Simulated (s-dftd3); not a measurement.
trifluoroiodomethane (CF₃I), singlet, at a GFN2-xTB geometry; D3(zero) for tpss (s-dftd3).

Here is a job for s-dftd3.
```
$ s-dftd3 mol.xyz --zero tpss --json dftd3.json --noedisp --grad

# file mol.xyz
5

F     -1.66535810     1.18875203    -0.23640787
C     -1.18219702    -0.02355094    -0.03090795
F     -1.66741670    -0.47662579     1.11129972
F     -1.60546198    -0.81050249    -1.00399960
I      0.97240214     0.01937154     0.02542297
```

Predict the main parts of the log of this s-dftd3 run.


```
-----------------------------------
 s i m p l e   D F T - D 3  v1.4.0
-----------------------------------

Zero (Chai-Head-Gordon) damping: tpss-D3(0)
--------------------
  s6         1.0000
  s8         1.1050
  s9         0.0000
 rs6         1.1660
 rs8         1.0000
 alp        14.0000
--------------------

Dispersion energy:      -1.1256544023496E-03 Eh

Gradient norm:           1.3033835538666E-03 Eh/a0
--------------------------------------------------
     #    Z           dE/dx      dE/dy      dE/dz
--------------------------------------------------
     1    9 F     2.917E-04 -4.592E-04  8.102E-05
     2    6 C     3.523E-05  7.019E-07  9.212E-07
     3    9 F     2.925E-04  1.746E-04 -4.318E-04
     4    9 F     2.689E-04  3.016E-04  3.731E-04
     5   53 I    -8.884E-04 -1.770E-05 -2.323E-05
--------------------------------------------------

Virial:
--------------------------------------------------
      component           x          y          z
--------------------------------------------------
          x      -4.367E-03 -5.412E-05 -7.103E-05
          y      -5.412E-05 -1.651E-03 -1.415E-06
          z      -7.103E-05 -1.415E-06 -1.652E-03
--------------------------------------------------

[Info] JSON dump of results written to 'dftd3.json'
```
